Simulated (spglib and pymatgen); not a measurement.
Film: LaRhC2, P4₁ (No. 76), a = b = 3.9913 Å, c = 15.4194 Å, α = β = γ = 90.00°.

Substrate: Al2O3, R-3c, hexagonal axes (No. 167), a = b = 4.8050 Å, c = 13.1162 Å, α = β = 90.00°, γ = 120.00°; face (110).

### Question
How well do low-index faces of LaRhC2 match Al2O3 (110)? Give a small common cell within about 3 % in length and 1 % in angle.

### Answer
Several could match; the one computed here: lattice matching after Zur and McGill, cells up to 250 Å², about 3 % in length and 1 % in angle, strain as put on the film; geometry alone, chemistry at the interface ignored.

```
film face  film meshes  substrate meshes  area (Å²)  side 1 (Å)  side 2 (Å)  angle (°)  strain 1 (%)  strain 2 (%)
---------  -----------  ----------------  ---------  ----------  ----------  ---------  ------------  ------------
(001)               13                 6      218.3        9.17       23.85       86.1          +2.8          +2.5
(100)             none                 –          –           –           –          –             –             –
(110)             none                 –          –           –           –          –             –             –
(101)             none                 –          –           –           –          –             –             –
```

Al2O3: Structure: Materials Project mp-1143, relaxed with DFT.

Coordinates from mp-3380 of the Materials Project (computed, not measured). By spglib and pymatgen, symprec 0.01 Å.
